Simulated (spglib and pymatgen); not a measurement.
# Yb₄As₃ in I-43d

Space group I-43d (No. 220); a = b = c = 8.882 Å, α = β = γ = 90.00°

```tsv
atom	site	symmetry	x	y	z
Yb	16c	.3.	0.1781	0.1781	0.1781
As	12b	-4..	0.1250	0.5000	0.2500
```

All Yb atoms are moved by 0.15 Å along [110], the rest is kept.

### Question
What space group results, and how do the sites split?

### Answer
Monoclinic, point group m (order 2, from 24), Pearson symbol mS28. (No energy is implied.) Sites in one of the equivalent settings:

Space group Cc (No. 9); a = 8.8817 Å, b = 12.5606 Å, c = 7.6918 Å, α = 90.00°, β = 125.26°, γ = 90.00°

```json
[
 {"atom": "Yb", "site": "4a", "symmetry": "1", "x": "0.3100", "y": "0.1781", "z": "0.4761"},
 {"atom": "Yb", "site": "4a", "symmetry": "1", "x": "0.0943", "y": "0.2500", "z": "0.8323"},
 {"atom": "Yb", "site": "4a", "symmetry": "1", "x": "0.0600", "y": "0.4281", "z": "0.4761"},
 {"atom": "Yb", "site": "4a", "symmetry": "1", "x": "0.4881", "y": "0.5000", "z": "0.1199"},
 {"atom": "As", "site": "4a", "symmetry": "1", "x": "0.4375", "y": "0.6875", "z": "0.3750"},
 {"atom": "As", "site": "4a", "symmetry": "1", "x": "0.3125", "y": "0.0625", "z": "0.1250"},
 {"atom": "As", "site": "4a", "symmetry": "1", "x": "0.2500", "y": "0.3750", "z": "0.2500"}
]
```

Structure: Materials Project mp-1098, relaxed with DFT. Analysis: spglib and pymatgen, 0.01 Å.
